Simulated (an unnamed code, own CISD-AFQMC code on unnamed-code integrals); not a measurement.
HAl, SMILES `[AlH]` (lower singlet) (charge 0, multiplicity 1). This singlet lies 1.88 eV below the relaxed triplet at the level composite: frozen-core CCSD(T) with HF/cc-pV5Z and the correlation energy extrapolated as X^-3 from cc-pVQZ and cc-pV5Z, plus full CI minus CCSD(T) in cc-pVDZ // B3LYP-D3(BJ)/def2-TZVP (unnamed code).

Cartesian coordinates (Å):
```xyz
2

Al     0.8310     0.0000     0.0000
H     -0.8310     0.0000     0.0000
```
Charge 0, spin multiplicity 1.

Frozen-core correlation energies in cc-pVTZ at a geometry from B3LYP-D3(BJ)/def2-TZVP, on an HF energy of -242.46180 Ha (<S^2> = 0.00, restricted and unstable towards unrestricted orbitals). Wave-function levels are from the unnamed code, the walk from an own CISD-AFQMC code on the unnamed code integrals (time step 0.005/Ha, trial state from CCSD amplitudes, largest double 0.09).

```
level    correlation energy (mHa)
-------  ------------------------
MP2                         -62.0
CCSD                        -82.4
CCSD(T)                     -83.9
full CI                     -84.3
```

**Question.** What correlation energy does phaseless AFQMC give, and where does it lie among these levels?

**Answer.** -84.2 ± 0.1 mHa (one standard error). AFQMC minus each level: MP2 -22.2 mHa, CCSD -1.8 mHa, CCSD(T) -0.4 mHa, full CI +0.1 mHa.
